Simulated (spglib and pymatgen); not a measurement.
This cell was written in a non-standard basis with a shifted origin.

```xyz
28
Lattice="1.8901 -7.7149 1.6334 0.1745 -5.4974 14.0924 -4.8756 -1.9453 -3.5462" Properties=species:S:1:pos:R:3 pbc="T T T"
Mo    -3.5936    -7.5479     6.3053
Mo    -2.8549    -8.1705    -0.0271
Mo    -2.3001    -3.7829     2.4616
Mo    -1.3869    -9.9029    10.2216
O     -1.8070    -5.4571     2.7020
O     -1.7124    -8.2356     9.7545
O     -2.8881   -10.8375    10.2202
O      1.2393    -6.9012     4.9642
O     -0.2549   -10.6579     9.0794
O      1.5517    -7.2025     2.1219
O     -3.3481    -6.4963    -0.2675
O      0.1501    -4.8475    10.9937
O      0.5618    -5.5543     8.2372
O     -4.0525    -3.6919     2.2431
O     -1.1025    -8.2614     0.1914
O     -0.6667    -9.9512    11.8359
O     -2.0924    -6.6132     6.3067
O     -1.8311    -2.8056     3.8588
O     -3.2681    -9.2152     6.7724
O     -1.5187    -3.1069     1.0164
Rb     0.0980    -8.2888     7.2946
Rb    -0.2029    -7.2167    12.7785
Rb    -3.9259    -3.8928    -0.9011
Rb     0.0141    -5.5539     0.2513
Rb    -1.2291    -8.0605     3.3356
Rb    -0.2935    -4.4542     5.7294
Rb    -2.5691   -11.8236     7.2423
Rb    -2.4114    -5.6271     9.2847
```

Q: Find the space group, the conventional cell and the occupied Wyckoff positions.

A: Orthorhombic, point group mmm, Pearson symbol oP28; the primitive cell holds 28 atoms. Sites, in one of the equivalent choices of origin:

Space group Pnma (No. 62); a = 8.109 Å, b = 6.335 Å, c = 11.089 Å, α = β = γ = 90.00°

```
atom  site  symmetry       x       y       z
----  ----  --------  ------  ------  ------
Rb      4c       .m.  0.1642  0.2500  0.0767
Rb      4c       .m.  0.0009  0.7500  0.2920
Mo      4c       .m.  0.2185  0.2500  0.4198
O       4c       .m.  0.0019  0.2500  0.4325
O       4c       .m.  0.1888  0.7500  0.0650
O       8d         1  0.2850  0.0222  0.3415
```

The structure is the DFT-relaxed one (GGA, GGA+U or r2SCAN) of Materials Project entry mp-1193851. By spglib and pymatgen, symprec 0.01 Å.
